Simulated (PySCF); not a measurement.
Gas-phase reaction: 2 N₂ + 3 SiH₄ = trisilylamine + 3 NH

Method: PySCF energies plus ideal-gas RRHO corrections (1 bar). † marks an energy on the PBE0/def2-TZVP geometry and frequencies; other levels use their own. 6-31G* has spherical d functions here. Open shells (unrestricted): NH (multiplicity 3); the rest are closed-shell singlets. B3LYP is the form with VWN-RPA correlation.

PBE/def2-TZVP† gives ΔH°(298 K) = 933 kJ.

Question: What do M06-2X/def2-TZVP†, HF/def2-TZVP†, B3LYP/6-31G* give?

Answer: M06-2X/def2-TZVP†: 871 kJ; HF/def2-TZVP†: 506 kJ; B3LYP/6-31G*: 914 kJ. For scale, ΔH°(298 K) is 933 kJ at this level, 894 kJ at ωB97M-V/def2-TZVP†, and runs from 506 to 985 kJ over the 17 levels computed.
